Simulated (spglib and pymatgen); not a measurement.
**Ba2(IrO3)3: a form to analyse**

An unreduced description of a crystal follows.

```yaml
crystal:
  lattice:
    - [7.97603, -1.90899, -0.56036]
    - [2.31127, -4.11780, 6.72882]
    - [-1.07524, -0.56832, -13.36868]
  atoms:
    - { symbol: Ba, position: [0.76714, 0.76389, 0.19546] }
    - { symbol: Ba, position: [0.14512, 0.14187, 0.57344] }
    - { symbol: Ba, position: [0.76714, 0.76389, 0.57344] }
    - { symbol: Ba, position: [0.38916, 0.89783, 0.95142] }
    - { symbol: Ir, position: [0.61060, 0.29841, 0.07344] }
    - { symbol: Ir, position: [0.26714, 0.32879, 0.91690] }
    - { symbol: Ir, position: [0.92368, 0.98533, 0.07344] }
    - { symbol: Ir, position: [0.42368, 0.48533, 0.41690] }
    - { symbol: Ir, position: [0.26714, 0.95495, 0.22998] }
    - { symbol: Ir, position: [0.11060, 0.79841, 0.72998] }
    - { symbol: O, position: [0.40870, 0.50031, 0.93188] }
    - { symbol: O, position: [0.76714, 0.42499, 0.21500] }
    - { symbol: O, position: [0.48807, 0.10810, 0.90161] }
    - { symbol: O, position: [0.40815, 0.91190, 0.62254] }
    - { symbol: O, position: [0.04621, 0.54996, 0.93243] }
    - { symbol: O, position: [0.12558, 0.78343, 0.21500] }
    - { symbol: O, position: [0.07703, 0.14482, 0.21445] }
    - { symbol: O, position: [0.40520, 0.47299, 0.26355] }
    - { symbol: O, position: [0.12558, 0.78343, 0.57344] }
    - { symbol: O, position: [0.81624, 0.12359, 0.88333] }
    - { symbol: O, position: [0.12613, 0.19392, 0.93538] }
    - { symbol: O, position: [0.40870, 0.50031, 0.57344] }
    - { symbol: O, position: [0.43897, 0.05900, 0.21150] }
    - { symbol: O, position: [0.76714, 0.85875, 0.93188] }
    - { symbol: O, position: [0.71804, 0.22179, 0.29437] }
    - { symbol: O, position: [0.09531, 0.40266, 0.52434] }
    - { symbol: O, position: [0.12908, 0.74911, 0.85251] }
    - { symbol: O, position: [0.45725, 0.76460, 0.24527] }
```

Task: Find the space group, the conventional cell and the occupied Wyckoff positions.

Result: Cubic, point group 23, Pearson symbol cI56; the primitive cell holds 28 atoms. Sites, in one of the equivalent choices of origin:

Space group I23 (No. 197); a = b = c = 9.4921 Å, α = β = γ = 90.00°

```
atom  site  symmetry       x       y       z
----  ----  --------  ------  ------  ------
Ba      8c       .3.  0.1890  0.1890  0.1890
Ir     12e       2..  0.0000  0.5000  0.1565
O      12d       2..  0.0000  0.0000  0.3584
O      24f         1  0.2055  0.4846  0.1564
```

Coordinates from mp-510508 of the Materials Project (computed, not measured). (spglib and pymatgen; tolerance 0.01 Å.)
